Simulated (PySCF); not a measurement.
Gas-phase reaction: 5 Al(CH3)3 = 5 AlH(CH3)2 + C2H2 (acetylene) + C3H8

Energies from PySCF, thermal terms from the rigid-rotor harmonic-oscillator model, ideal gas at 1 bar. † marks an energy on the PBE0/def2-TZVP geometry and frequencies. MP2 freezes the core. All species are closed-shell singlets. AlH(CH3)2: computed as isolated molecules; such fragments, hydroxides, amides, oligomers or adducts are transient or little studied in the gas. MP2 isn't extrapolated to the basis-set limit.

MP2/def2-SVP† gives ΔH°(298 K) = 402 kJ.

Problem. What do r2SCAN/def2-TZVP†, HF/def2-TZVP†, PBE0/def2-QZVP† give?

Solution. r2SCAN/def2-TZVP†: 471 kJ; HF/def2-TZVP†: 352 kJ; PBE0/def2-QZVP†: 468 kJ. For scale, ΔH°(298 K) is 402 kJ at this level, 449 kJ at ωB97M-V/def2-TZVP†, and runs from 352 to 516 kJ over the 18 levels computed.
